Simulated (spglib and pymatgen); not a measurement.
Space group Cmcm (No. 63); a = 3.615 Å, b = 14.846 Å, c = 5.228 Å, α = β = γ = 90.00°

```json
[
 {"atom": "Na", "site": "4c", "symmetry": "m2m", "x": "0.0000", "y": "0.6957", "z": "0.2500"},
 {"atom": "Al", "site": "4c", "symmetry": "m2m", "x": "0.0000", "y": "0.0854", "z": "0.7500"},
 {"atom": "F", "site": "8f", "symmetry": "m..", "x": "0.0000", "y": "0.1707", "z": "0.5121"},
 {"atom": "F", "site": "4a", "symmetry": "2/m..", "x": "0.0000", "y": "0.0000", "z": "0.0000"},
 {"atom": "F", "site": "4c", "symmetry": "m2m", "x": "0.0000", "y": "0.4188", "z": "0.2500"}
]
```

Task: With the formal charges Na +1, Al +3, F -1, give the electrostatic site potentials and the Ewald energy per formula unit.

Result: Ewald energy -82.46 eV per NaAlF4 (-7956 kJ/mol). Potentials: Na (4c) -12.16 V, Al (4c) -32.35 V, F (8f) 12.46 V, F (4a) 15.24 V, F (4c) 15.55 V (zero of potential: the cell average). This is the point-charge term alone, without repulsion, polarisation or covalency.

Structure: Materials Project mp-1102077, relaxed with DFT. By spglib and pymatgen, symprec 0.01 Å.
